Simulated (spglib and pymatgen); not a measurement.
# La₃(CrN₃)₂: one structure

```cif
data_Cr4La6N12
_chemical_formula_sum 'La6 Cr4 N12'
_space_group_name_H-M_alt 'I4/mmm'
_space_group_IT_number 139
_space_group_name_Hall '-I 4 2'
_cell_length_a 3.85076
_cell_length_b 3.85076
_cell_length_c 20.04320
_cell_angle_alpha 90.000
_cell_angle_beta 90.000
_cell_angle_gamma 90.000
loop_
_atom_site_label
_atom_site_type_symbol
_atom_site_symmetry_multiplicity
_atom_site_Wyckoff_symbol
_atom_site_fract_x
_atom_site_fract_y
_atom_site_fract_z
_atom_site_occupancy
La1 La 4 e 0.00000 0.00000 0.17984 1
La2 La 2 a 0.00000 0.00000 0.00000 1
Cr1 Cr 4 e 0.00000 0.00000 0.39785 1
N1 N 4 e 0.00000 0.00000 0.30626 1
N2 N 8 g 0.00000 0.50000 0.08642 1
```

Question: Which lines does a powder of this crystal give with neutron radiation (λ = 1.5401 Å)?

Answer: Simulated powder pattern, neutron, λ = 1.5401 Å (kinematic, ideal powder, no thermal factors, coherent scattering alone; the 30 strongest lines at most, above 1 %, up to 2θ = 90°):

| 2θ (°) | I/Imax (%) | hkl |
|---|---|---|
| 17.68 | 12 | (004) |
| 26.69 | 7.2 | (103) |
| 32.20 | 4.4 | (105) |
| 34.08 | 37 | (112) |
| 35.80 | 10 | (008) |
| 37.55 | 16 | (114) |
| 39.16 | 12 | (107) |
| 42.80 | 100 | (116) |
| 45.19 | 21 | (0 0 10) |
| 47.15 | 80 | (200) |
| 50.74 | 6.7 | (204) |
| 54.91 | 8.5 | (0 0 12) |
| 55.00 | 3.9 | (213) |
| 60.58 | 17 | (208) |
| 62.91 | 11 | (217) |
| 65.10 | 5.8 | (1 0 13) |
| 65.48 | 8.6 | (1 1 12) |
| 67.36 | 46 | (2 0 10) |
| 68.89 | 44 | (220) |
| 71.76 | 4.0 | (224) |
| 74.85 | 8.3 | (1 1 14) |
| 75.23 | 22 | (2 0 12) |
| 79.14 | 20 | (312) |
| 80.14 | 12 | (228) |
| 81.20 | 10.0 | (314) |
| 84.19 | 8.4 | (2 1 13) |
| 84.61 | 74 | (316) |
| 85.16 | 30 | (1 1 16) |
| 86.17 | 7.6 | (1 0 17) |
| 86.28 | 34 | (2 2 10) |

The structure is the DFT-relaxed one (GGA, GGA+U or r2SCAN) of Materials Project entry mp-569565. (spglib and pymatgen; tolerance 0.01 Å.)
